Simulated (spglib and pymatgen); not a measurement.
# Nd₂Sn₂O₇: one structure

```
CELL_PARAMETERS angstrom
      0.00000     5.30936     5.30936
      5.30936     0.00000     5.30936
      5.30936     5.30936     0.00000
ATOMIC_POSITIONS crystal
  Nd 0.12500 0.12500 0.12500
  Nd 0.62500 0.12500 0.12500
  Nd 0.12500 0.12500 0.62500
  Nd 0.12500 0.62500 0.12500
  Sn 0.62500 0.62500 0.62500
  Sn 0.12500 0.62500 0.62500
  Sn 0.62500 0.62500 0.12500
  Sn 0.62500 0.12500 0.62500
  O  0.00000 0.00000 0.00000
  O  0.25000 0.25000 0.25000
  O  0.29217 0.29217 0.70783
  O  0.54217 0.54217 0.95783
  O  0.70783 0.70783 0.29217
  O  0.95783 0.95783 0.54217
  O  0.70783 0.29217 0.29217
  O  0.95783 0.54217 0.54217
  O  0.29217 0.70783 0.70783
  O  0.54217 0.95783 0.95783
  O  0.29217 0.70783 0.29217
  O  0.54217 0.95783 0.54217
  O  0.70783 0.29217 0.70783
  O  0.95783 0.54217 0.95783
```

Question: Compute the reciprocal basis b1, b2, b3 (a_i·b_j = 2π δ_ij).

Answer: rows in 1/Å:
```
-0.5917   0.5917   0.5917
 0.5917  -0.5917   0.5917
 0.5917   0.5917  -0.5917
```

Zone volume 0.8287 Å⁻³.

Question: How many irreducible k-points remain of a Γ-centred 6×6×6 mesh, with time reversal?

Answer: 16 of 216.

Coordinates from mp-17114 of the Materials Project (computed, not measured). (spglib and pymatgen; tolerance 0.01 Å.)
